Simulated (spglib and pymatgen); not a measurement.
La3TaO7: one structure

```cif
data_La6O14Ta2
_chemical_formula_sum 'La6 Ta2 O14'
_space_group_name_H-M_alt 'Cmmm'
_space_group_IT_number 65
_space_group_name_Hall '-C 2 2'
_cell_length_a 7.67783
_cell_length_b 11.10890
_cell_length_c 3.95556
_cell_angle_alpha 90.000
_cell_angle_beta 90.000
_cell_angle_gamma 90.000
loop_
_space_group_symop_operation_xyz
  'x, y, z'
  '-x, -y, -z'
  '-x, -y, z'
  'x, y, -z'
  'x, -y, -z'
  '-x, y, z'
  '-x, y, -z'
  'x, -y, z'
  'x+1/2, y+1/2, z'
  '-x+1/2, -y+1/2, -z'
  '-x+1/2, -y+1/2, z'
  'x+1/2, y+1/2, -z'
  'x+1/2, -y+1/2, -z'
  '-x+1/2, y+1/2, z'
  '-x+1/2, y+1/2, -z'
  'x+1/2, -y+1/2, z'
loop_
_atom_site_label
_atom_site_type_symbol
_atom_site_symmetry_multiplicity
_atom_site_Wyckoff_symbol
_atom_site_fract_x
_atom_site_fract_y
_atom_site_fract_z
_atom_site_occupancy
La1 La 2 a 0.00000 0.00000 0.00000 1
La2 La 4 f 0.25000 0.25000 0.50000 1
Ta1 Ta 2 b 0.00000 0.50000 0.00000 1
O1 O 2 c 0.00000 0.50000 0.50000 1
O2 O 8 p 0.30881 0.12326 0.00000 1
O3 O 4 j 0.50000 0.36988 0.50000 1
```

Task: Treat the ions as point charges La +3, Ta +5, O -2: what are the Madelung potentials and the lattice sum per formula unit?

Result: Ewald energy -418.77 eV per La3TaO7 (-40405 kJ/mol). Potentials: La (2a) -29.83 V, La (4f) -29.43 V, Ta (2b) -51.63 V, O (2c) 26.01 V, O (8p) 22.62 V, O (4j) 20.08 V (zero of potential: the cell average). This is the point-charge term alone, without repulsion, polarisation or covalency.

Structure: Materials Project mp-1102291, relaxed with DFT. By spglib and pymatgen, symprec 0.01 Å.
